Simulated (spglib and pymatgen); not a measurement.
**Ho$_{2}$MgCu$_{2}$ in P4/mbm**

Space group P4/mbm (No. 127); a = b = 7.5580 Å, c = 3.6574 Å, α = β = γ = 90.00°

```
atom  site  symmetry       x       y       z
----  ----  --------  ------  ------  ------
Ho      4h      m.2m  0.1700  0.3300  0.5000
Mg      2a     4/m..  0.0000  0.0000  0.0000
Cu      4g      m.2m  0.3773  0.1227  0.0000
```

Q: Decompose the zone-centre vibrations into irreducible representations and say which are IR or Raman active.

A: Point group 4/mmm, 10 atoms in the primitive cell, 30 modes. Γ = 2A1g + 2A2g + 2B1g + 2B2g + 2Eg + A1u + 3A2u + 2B1u + 6Eu. Acoustic: A2u + Eu. IR active: 2A2u + 5Eu. Raman active: 2A1g + 2B1g + 2B2g + 2Eg. Silent: 2A2g + A1u + 2B1u. (Labels as in phonopy's character tables, standard setting.)

The structure is the DFT-relaxed one (GGA, GGA+U or r2SCAN) of Materials Project entry mp-1205563. (spglib and pymatgen; tolerance 0.01 Å.)
